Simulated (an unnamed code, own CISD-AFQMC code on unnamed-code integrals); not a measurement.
C2H3NSi, SMILES `[C-]#[N+][C][SiH3]` (lower triplet) (charge 0, multiplicity 3). This triplet lies 0.57 eV below the relaxed singlet at the level B3LYP/cc-pVTZ // PBE0-D3(BJ)/def2-TZVP (unnamed code).

Cartesian coordinates (Å):
```xyz
7

C      3.0711    -0.5727    -0.1633
N      1.8943    -0.3871     0.0392
C      0.6764    -0.2064     0.3020
Si    -1.0683     0.2107     0.0076
H     -1.7390     0.2803     1.3259
H     -1.6879    -0.8478    -0.8286
H     -1.1466     1.5230    -0.6828
```
Charge 0, spin multiplicity 3.

Frozen-core correlation energies in cc-pVDZ at a geometry from PBE0-D3(BJ)/def2-TZVP, on an HF energy of -420.75568 Ha (<S^2> = 2.19). Wave-function levels are from the unnamed code, the walk from an own CISD-AFQMC code on the unnamed code integrals (time step 0.005/Ha, trial state from CCSD amplitudes, largest double 0.04).

```json
[
 {"level": "MP2", "correlation energy (mHa)": "-433.8"},
 {"level": "CCSD", "correlation energy (mHa)": "-489.6"},
 {"level": "CCSD(T)", "correlation energy (mHa)": "-508.0"}
]
```

### Question
What correlation energy does phaseless AFQMC give, and where does it lie among these levels?

### Answer
-510.8 ± 0.4 mHa (one standard error). AFQMC minus each level: MP2 -77.0 mHa, CCSD -21.2 mHa, CCSD(T) -2.8 mHa. The trial state is poor here (a large double or spin contamination), so the constraint can bias the walk beyond its error bar.
